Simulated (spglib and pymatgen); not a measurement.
Space group P2₁/c (No. 14); a = 8.183 Å, b = 6.797 Å, c = 6.788 Å, α = 90.00°, β = 99.55°, γ = 90.00°

```
atom  site  symmetry       x       y       z
----  ----  --------  ------  ------  ------
Er      4e         1  0.1392  0.0530  0.2501
Er      4e         1  0.5751  0.1452  0.3236
S       4e         1  0.0757  0.7228  0.0308
S       4e         1  0.3191  0.3678  0.4211
O       4e         1  0.6164  0.4129  0.1498
```

### Question
Decompose the zone-centre vibrations into irreducible representations and say which are IR or Raman active.

### Answer
Point group 2/m, 20 atoms in the primitive cell, 60 modes. Γ = 15Ag + 15Bg + 15Au + 15Bu. Acoustic: Au + 2Bu. IR active: 14Au + 13Bu. Raman active: 15Ag + 15Bg. Silent: none. (Labels as in phonopy's character tables, standard setting.)

The structure is the DFT-relaxed one (GGA, GGA+U or r2SCAN) of Materials Project entry mp-8762. Analysis: spglib and pymatgen, 0.01 Å.
